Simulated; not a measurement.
Worked example: self-consistent single point of K3YF6 (P1, 10 atoms in the cell) in the unnamed code.

Level of theory: PBE0 (plane waves, PAW; the unnamed code).

```xyz
10
Lattice="0.0000 4.7181 4.7181 4.7181 0.0000 4.7181 4.7181 4.7181 0.0000" Properties=species:S:1:pos:R:3 pbc="T T T"
K      6.9718     7.0808     7.0263
K      2.2900     2.3625     2.3826
K      4.7972     4.6875     4.6627
Y      0.0011     0.0065     0.1428
F      2.1587     4.8112     4.6977
F      7.3911     4.6664     4.7629
F      4.5785     2.2104     4.6539
F      4.7181     7.2092     4.8108
F      4.7838     4.6492     2.1326
F      4.7727     4.7793     7.1908
```

Reference input (self-consistent single point, DFT, PBE0, plane waves, default PAW files): basis.ecutwfc = 420 eV; kpoints.mp_grid.grid = 2 2 2; hamiltonian.xc = pbe0; hamiltonian.pseudopotentials = {kind: paw}, with the files named one by one; scf.occupations.method = fixed. This run's input differs from it in these lines:

Input for the unnamed code:
```diff
@@ -18,3 +18,3 @@
 basis:
-  ecutwfc: 420.0
+  ecutwfc: 335.0
 kpoints:
```

Log, with long lists cut:

```
   [... inner SCF lines left out ...]
SCF 1 stopped early in 3 iterations: F = -13326.641859 eV  dr2 = 1.47e-3
Functional: x = 0.75 pbe(κ = 0.804, μ = 0.2195149727645171) + 0.25 exact, c = pbe(β = 0.06672455060314922)
Exchange kernel: α = 0.2500, full range, Wigner–Seitz truncation, v(0) = 4899.9765 eV·Å³, q-mesh 2×2×2, nearest image of the exchange supercell L = 13.34 Å, …
SCF 2 stopped early in 6 iterations: F = -13332.180829 eV  dr2 = 1.16e-5
hybrid outer 1: dexx = +3.207e-2 eV, tail = 7.48e-5 eV
   [... lines left out ...]
hybrid outer 2: dexx = +2.296e-6 eV, tail = 5.25e-8 eV, Δε = 3.70e-3 eV (about 1.05e-4 eV left of the loop's levels), ΔF = 2.36e-2 eV/Å (tail 2.76e-3)
Exchange kernel: α = 0.2500, full range, Wigner–Seitz truncation, v(0) = 4899.9765 eV·Å³, q-mesh 2×2×2, nearest image of the exchange supercell L = 13.34 Å, …
SCF 4 converged in 2 iterations: F = -13332.181702 eV  dr2 = 3.01e-10
hybrid outer 3: dexx = +1.132e-9 eV, tail = 6.89e-10 eV, Δε = 1.72e-4 eV (about 2.34e-5 eV left of the loop's levels), ΔF = 2.24e-4 eV/Å (tail 3.61e-4)
hybrid SCF converged: 3 outer / 14 inner (+3 warm-up), last move |dexx| = 1.13e-9 eV, tail = 6.89e-10 eV
Stability not checked (fock_operator)
Free energy (F): -13332.181702 eV
Frozen-core exchange: fock
Internal energy: -13332.181702 eV  (E = F + TS)
E sigma→0 (E₀):  -13332.181702 eV
Fermi energy:    -1.158807 eV
--- Forces (eV/Å), atoms counted from 1 ---
  atom   1  K     -0.12334160    -0.08167202     0.02935652
  atom   2  K      0.16587824     0.03105139     0.02222749
  atom   3  K     -0.20138927     0.12709553     0.28552626
  atom   4  Y      0.98281325    -0.02250046    -3.35695509
   [... lines left out ...]
  atom  10  F      0.04403664    -0.16127193     0.91398774
--- Stress (GPa, compression-positive) ---
        0.548543       0.090991       0.322320
        0.090991      -2.093681       0.322226
        0.322320       0.322226       0.602358
  P = ⅓ Tr σ = -0.3143 GPa (-3.143 kbar)
  The stress holds the Pulay correction. Without it, at fixed plane waves, as pw.x and ABINIT print it: P = -6.7399 GPa
```

The run converged, with 17 iterations in all over 4 SCF loops. Against the reference run the free energy goes up by 94.8 meV/atom, the pressure hardly changes (-0.25 to -0.31 GPa), the largest force goes from 3.516 to 3.498 eV/Å and the gap on the mesh moves little (7.962 to 7.957 eV).

The starting cell comes from a database of computed structures (which also holds hypothetical and non-ambient phases and stackings), without a prior relaxation at this level. Its atoms were displaced at random from the sites of space group no. 225. Forces in this geometry exceed 1 eV/Å. The unnamed code's pressure includes its estimate of the finite-basis (Pulay) stress. Without the estimate this run gives -6.74 GPa. The cutoff lies below the one recommended for these files.

Cost on one core of a shared machine: roughly 3 min.
